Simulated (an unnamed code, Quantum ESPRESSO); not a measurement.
# 1T-SbTeBr, 1 layer: response to a perpendicular field, part 2 of 6

Aim: how 1T-SbTeBr, 1 layer screens a field along its normal, and what the field does to its bands.

Quantum ESPRESSO 7.5; plane-wave DFT, PBE, PseudoDojo norm-conserving pseudopotentials; geometry and cross-check by the unnamed code with PAW datasets.

So far: Starting point; Relaxation with the unnamed code.

### Step 3. Self-consistent run: no field

The zero-field run is the reference. tefield and dipfield are on already, so that all runs share k-points and boundary.

Level of this step: plane-wave DFT, PBE, PseudoDojo norm-conserving pseudopotentials (Quantum ESPRESSO 7.5).

f0.in reads:

```
&control
  prefix = 'f0'
  outdir = './out'
  pseudo_dir = './pseudo'
  calculation = 'scf'
  tprnfor = .true.
  tefield = .true.
  dipfield = .true.
/
&system
  ibrav = 0
  nat = 3
  ntyp = 3
  ecutwfc = 72
  ecutrho = 288
  occupations = 'smearing'
  smearing = 'fd'
  degauss = 0.004
  edir = 3
  emaxpos = 0.97
  eopreg = 0.04
  eamp = 0.0
/
&electrons
  conv_thr = 1e-09
  mixing_beta = 0.4
  electron_maxstep = 120
  mixing_mode = 'plain'
/
ATOMIC_SPECIES
  Br  79.9040  Br.dojo-sr-pbe-0.4.1-standard.upf
  Sb  121.7600  Sb.dojo-sr-pbe-0.4.1-standard.upf
  Te  127.6000  Te.dojo-sr-pbe-0.4.1-standard.upf
CELL_PARAMETERS angstrom
  4.24278584714510 0.00000000000000 0.00000000000000
  -2.12139292357255 3.67436032644474 -0.00000000000000
  0.00000000000000 -0.00000000000000 20.01200040210000
ATOMIC_POSITIONS crystal
  Br  0.666666666667 0.333333333333 0.410207790607
  Sb  -0.000000000000 -0.000000000000 0.499534933789
  Te  0.333333333333 0.666666666667 0.585498671104
K_POINTS automatic
  6 6 1 0 0 0
```

Run with:

```console
OMP_NUM_THREADS=1 mpirun -n 4 pw.x -nk 2 -in f0.in > f0.out
```

What it wrote:

```text
Program PWSCF v.7.5 starts
[citation notice left out]

     Parallel version (MPI & OpenMP), running on       4 processor cores
     Number of MPI processes:                 4
     Threads/MPI process:                     1

     MPI processes distributed on     1 nodes
[...]
Current dimensions of program PWSCF are:
     Max number of different atomic species (ntypx) = 10
     Max number of k-points (npk) =  40000
     Max angular momentum in pseudopotentials (lmaxx) =  4
     Presently no symmetry can be used with electric field

     K-points division:     npool     =       2
     R & G space division:  proc/nbgrp/npool/nimage =       2
     Subspace diagonalization in iterative solution of the eigenvalue problem:
     a serial algorithm will be used

     Parallelization info
     --------------------
     sticks:   dense  smooth     PW     G-vecs:    dense   smooth      PW
     Min         642     642    189                86918    86918   14137
     Max         643     643    190                86927    86927   14144
     Sum        1285    1285    379               173845   173845   28281

     Using Slab Decomposition

     bravais-lattice index     =            0
     lattice parameter (alat)  =       8.0177  a.u.
     unit-cell volume          =    2105.3289 (a.u.)^3
     number of atoms/cell      =            3
     number of atomic types    =            3
     number of electrons       =        38.00
     number of Kohn-Sham states=           23
     kinetic-energy cutoff     =      72.0000  Ry
     charge density cutoff     =     288.0000  Ry
     scf convergence threshold =      1.0E-09
     mixing beta               =       0.4000
     number of iterations used =            8  plain     mixing
     Exchange-correlation= PBE
                           (   1   4   3   4   0   0   0)

     celldm(1)=   8.017703  celldm(2)=   0.000000  celldm(3)=   0.000000
     celldm(4)=   0.000000  celldm(5)=   0.000000  celldm(6)=   0.000000

     crystal axes: (cart. coord. in units of alat)
               a(1) = (   1.000000   0.000000   0.000000 )
               a(2) = (  -0.500000   0.866025  -0.000000 )
               a(3) = (   0.000000  -0.000000   4.716712 )

     reciprocal axes: (cart. coord. in units 2 pi/alat)
               b(1) = (  1.000000  0.577350  0.000000 )
               b(2) = ( -0.000000  1.154701  0.000000 )
               b(3) = ( -0.000000  0.000000  0.212012 )

     PseudoPot. # 1 for Br read from file:
     ./pseudo/Br.dojo-sr-pbe-0.4.1-standard.upf
     Pseudo is Norm-conserving + core correction, Zval =  7.0
     Generated using ONCVPSP code by D. R. Hamann
     Using radial grid of 1098 points,  6 beta functions with:
                l(1) =   0
                l(2) =   0
                l(3) =   1
                l(4) =   1
                l(5) =   2
                l(6) =   2

     PseudoPot. # 2 for Sb read from file:
     ./pseudo/Sb.dojo-sr-pbe-0.4.1-standard.upf
     Pseudo is Norm-conserving + core correction, Zval = 15.0
     Generated using ONCVPSP code by D. R. Hamann
     Using radial grid of 1434 points,  6 beta functions with:
                l(1) =   0
                l(2) =   0
                l(3) =   1
                l(4) =   1
                l(5) =   2
                l(6) =   2

     PseudoPot. # 3 for Te read from file:
     ./pseudo/Te.dojo-sr-pbe-0.4.1-standard.upf
     Pseudo is Norm-conserving + core correction, Zval = 16.0
     Generated using ONCVPSP code by D. R. Hamann
     Using radial grid of 1294 points,  6 beta functions with:
                l(1) =   0
                l(2) =   0
                l(3) =   1
                l(4) =   1
                l(5) =   2
                l(6) =   2

     atomic species   valence    mass     pseudopotential
     Br                7.00    79.90400     Br( 1.00)
     Sb               15.00   121.76000     Sb( 1.00)
     Te               16.00   127.60000     Te( 1.00)

     No symmetry found

   Cartesian axes

     site n.     atom                  positions (alat units)
         1        Br     tau(   1) = (   0.5000000   0.2886751   1.9348322  )
         2        Sb     tau(   2) = (   0.0000000  -0.0000000   2.3561626  )
         3        Te     tau(   3) = (  -0.0000000   0.5773503   2.7616288  )

     number of k points=    20  Fermi-Dirac smearing, width (Ry)=  0.0040
                       cart. coord. in units 2pi/alat
        k(    1) = (   0.0000000   0.0000000   0.0000000), wk =   0.0555556
        k(    2) = (   0.0000000   0.1924501   0.0000000), wk =   0.1111111
        k(    3) = (   0.0000000   0.3849002   0.0000000), wk =   0.1111111
        k(    4) = (   0.0000000  -0.5773503   0.0000000), wk =   0.0555556
        k(    5) = (   0.1666667   0.0962250   0.0000000), wk =   0.1111111
        k(    6) = (   0.1666667   0.2886751   0.0000000), wk =   0.1111111
        k(    7) = (   0.1666667   0.4811252   0.0000000), wk =   0.1111111
        k(    8) = (   0.1666667  -0.4811252   0.0000000), wk =   0.1111111
        k(    9) = (   0.1666667  -0.2886751   0.0000000), wk =   0.1111111
        k(   10) = (   0.1666667  -0.0962250   0.0000000), wk =   0.1111111
[...]
k(   20) = (  -0.5000000  -0.8660254   0.0000000), wk =   0.0555556

     Dense  grid:   173845 G-vectors     FFT dimensions: (  45,  45, 216)

     Initial potential from superposition of free atoms

     starting charge      37.9992, renormalised to      38.0000

     negative rho (up, down):  6.568E-05 0.000E+00

     Adding external electric field

     Computed dipole along edir(3) :
        Dipole                0.0000 Ry au,          0.0000 Debye
        Dipole field          0.0000 Ry au,

        Potential amp.       -0.0000 Ry
        Total length         36.3045 bohr

     Starting wfcs are   22 randomized atomic wfcs +    1 random wfcs

     Self-consistent Calculation

     iteration #  1     ecut=    72.00 Ry     beta= 0.40
     Davidson diagonalization with overlap
     ethr =  1.00E-02,  avg # of iterations =  5.6

     Threshold (ethr) on eigenvalues was too large:
     Diagonalizing with lowered threshold

     Davidson diagonalization with overlap
     ethr =  2.53E-04,  avg # of iterations =  4.6

     negative rho (up, down):  3.592E-05 0.000E+00

     Adding external electric field

     Computed dipole along edir(3) :
        Dipole                0.3781 Ry au,          0.9609 Debye
        Dipole field          0.0023 Ry au,

        Potential amp.       -0.1639 Ry
        Total length         36.3045 bohr

     total energy              =    -423.14406999 Ry
     estimated scf accuracy    <       0.09234547 Ry

     iteration #  2     ecut=    72.00 Ry     beta= 0.40
[...]
negative rho (up, down):  2.978E-05 0.000E+00

[...]
Dipole               -0.0359 Ry au,         -0.0911 Debye
[...]
total energy              =    -423.13181021 Ry
     estimated scf accuracy    <       0.24098741 Ry

     iteration #  3     ecut=    72.00 Ry     beta= 0.40
[...]
negative rho (up, down):  2.157E-05 0.000E+00

[...]
Dipole                0.1316 Ry au,          0.3345 Debye
[...]
total energy              =    -423.16234109 Ry
     estimated scf accuracy    <       0.12507363 Ry

     iteration #  4     ecut=    72.00 Ry     beta= 0.40
[...]
negative rho (up, down):  4.309E-06 0.000E+00

[...]
Dipole                0.1573 Ry au,          0.3998 Debye
[...]
total energy              =    -423.17165459 Ry
     estimated scf accuracy    <       0.00260710 Ry

     iteration #  5     ecut=    72.00 Ry     beta= 0.40
[...]
negative rho (up, down):  6.387E-07 0.000E+00

[...]
Dipole                0.1443 Ry au,          0.3667 Debye
[...]
total energy              =    -423.17198319 Ry
     estimated scf accuracy    <       0.00046841 Ry

     iteration #  6     ecut=    72.00 Ry     beta= 0.40
[...]
Dipole                0.1503 Ry au,          0.3820 Debye
[...]
total energy              =    -423.17205240 Ry
     estimated scf accuracy    <       0.00009454 Ry

     iteration #  7     ecut=    72.00 Ry     beta= 0.40
[...]
Dipole                0.1490 Ry au,          0.3788 Debye
[...]
total energy              =    -423.17206792 Ry
     estimated scf accuracy    <       0.00000302 Ry

     iteration #  8     ecut=    72.00 Ry     beta= 0.40
[...]
Dipole                0.1487 Ry au,          0.3779 Debye
[...]
total energy              =    -423.17206900 Ry
     estimated scf accuracy    <       0.00000033 Ry

     iteration #  9     ecut=    72.00 Ry     beta= 0.40
[...]
Dipole                0.1488 Ry au,          0.3782 Debye
[...]
total energy              =    -423.17206906 Ry
     estimated scf accuracy    <       0.00000002 Ry

     iteration # 10     ecut=    72.00 Ry     beta= 0.40
[...]
Dipole                0.1488 Ry au,          0.3783 Debye
[...]
total energy              =    -423.17206907 Ry
     estimated scf accuracy    <          2.5E-09 Ry

     iteration # 11     ecut=    72.00 Ry     beta= 0.40
[...]
Dipole                0.1488 Ry au,          0.3781 Debye
[...]
End of self-consistent calculation

          k = 0.0000 0.0000 0.0000 ( 21727 PWs)   bands (ev):

   -38.0479 -38.0479 -38.0268 -38.0268 -38.0192 -30.8635 -30.8635 -30.8561
   -30.8505 -30.8505 -16.2417 -13.5037  -9.2007  -3.8738  -3.7380  -3.7380
    -2.6134  -2.6134  -2.4357  -0.6798   0.1954   0.1954   2.9498

          k = 0.0000 0.1925 0.0000 ( 21677 PWs)   bands (ev):

   -38.0478 -38.0474 -38.0269 -38.0268 -38.0190 -30.8635 -30.8622 -30.8553
   -30.8515 -30.8506 -16.1660 -13.3037  -9.3664  -4.6584  -4.0647  -4.0349
    -3.3984  -2.7565  -2.0280  -0.1814   0.5716   0.7260   3.2342

          k = 0.0000 0.3849 0.0000 ( 21713 PWs)   bands (ev):

   -38.0478 -38.0465 -38.0272 -38.0269 -38.0185 -30.8639 -30.8598 -30.8541
   -30.8532 -30.8507 -16.0079 -12.7670  -9.9481  -5.7368  -4.6522  -4.5096
    -3.3911  -2.9957  -2.5657   0.1184   1.0386   1.3550   3.2820

          k = 0.0000-0.5774 0.0000 ( 21740 PWs)   bands (ev):

   -38.0477 -38.0460 -38.0273 -38.0269 -38.0183 -30.8642 -30.8589 -30.8545
   -30.8529 -30.8507 -15.9251 -12.3350 -10.4630  -6.1169  -4.7729  -4.7084
    -3.3881  -3.1020  -2.9114   0.2236   1.1639   1.3106   3.0151

          k = 0.1667 0.0962 0.0000 ( 21677 PWs)   bands (ev):

   -38.0478 -38.0474 -38.0269 -38.0268 -38.0190 -30.8635 -30.8622 -30.8553
   -30.8515 -30.8506 -16.1660 -13.3037  -9.3664  -4.6584  -4.0647  -4.0349
    -3.3984  -2.7565  -2.0280  -0.1814   0.5716   0.7260   3.2342

          k = 0.1667 0.2887 0.0000 ( 21725 PWs)   bands (ev):

   -38.0477 -38.0468 -38.0271 -38.0269 -38.0186 -30.8632 -30.8609 -30.8543
   -30.8528 -30.8509 -16.0486 -12.9280  -9.7498  -5.2332  -5.0829  -4.2059
    -3.4456  -3.1826  -2.0773   0.4038   0.7083   1.3207   3.5584

[...]
the Fermi energy is    -1.2959 ev

!    total energy              =    -423.17206907 Ry
     estimated scf accuracy    <          1.7E-10 Ry
     smearing contrib. (-TS)   =      -0.00000007 Ry
     internal energy E=F+TS    =    -423.17206900 Ry

     The total energy is F=E-TS. E is the sum of the following terms:
     one-electron contribution =   -1370.69245820 Ry
     hartree contribution      =     687.99262829 Ry
     xc contribution           =    -105.00702934 Ry
     ewald contribution        =     364.53465816 Ry
     electric field correction =       0.00013208 Ry

     convergence has been achieved in  11 iterations

     Forces acting on atoms (cartesian axes, Ry/au):

     atom    1 type  1   force =    -0.00000008    0.00000001   -0.00022606
     atom    2 type  2   force =     0.00000049   -0.00000026   -0.00072394
     atom    3 type  3   force =    -0.00000041    0.00000024    0.00094999

     Total force =     0.001216     Total SCF correction =     0.000031

[...]
=------------------------------------------------------------------------------=
   JOB DONE.
=------------------------------------------------------------------------------=
[key lines of the parts left out:]
Dipole field          0.0009 Ry au,
```

Numbers from this step:

| Property | Result |
| --- | --- |
| free energy | -5757.5493 eV |
| Fermi energy | -1.296 eV |
| dipole along the normal | 0.07872 e·Å |
| valence top, on the run's zero | -2.028 eV |
| conduction bottom, on the run's zero | -0.6798 eV |
| gap by band count | 1.348 eV |

The run needed 11 iterations to bring the estimated error under 1e-09 Ry; the largest force on any atom, held or free, is 0.02 eV/Å.

### Step 4. Potential by pp.x

The vacuum level is read from the electrostatic potential (plot_num = 11), averaged over planes.

f0.pot.in reads:

```
&inputpp
  prefix = 'f0'
  outdir = './out'
  filplot = 'f0.pot.dat'
  plot_num = 11
/
```

Run with:

```console
OMP_NUM_THREADS=1 mpirun -n 4 pp.x -in f0.pot.in > f0.pot.out
```

This step gave:

| Property | Result |
| --- | --- |
| slope of the potential above | 5.82e-5 eV/Å |
| upper vacuum line continued to the top atoms, over the valence top | 5.437 eV |
| slope of the potential below | -1.49e-5 eV/Å |
| lower vacuum line continued to the bottom atoms, over the valence top | 6.351 eV |
| vacuum level at the upper face over the valence top of the mesh | 5.437 eV |
| vacuum level at the lower face over the valence top of the mesh | 6.351 eV |

The vacuum is flat to 0.1 meV/Å, so its level is well defined. Inside the slab the curve depends on the local part of the pseudopotentials; only the vacuum level has a meaning of its own.

(Part 2 of 6 ends here.)

[Logs are printed without paths, hosts, clocks, repeated set-up lines and the standing remarks that a program may print on its own settings, such as how far it seeks lower states.]

[Hosts, paths, dates, database ids (printed as entryN), source tags and the programs' standing remarks are cut or masked in the printed files.]

[Maps of the electrostatic potential energy from the unnamed code leave out the sawtooth potential of an applied field or a dipole correction, so their vacuum need not be flat; planar profiles and work functions include it.]
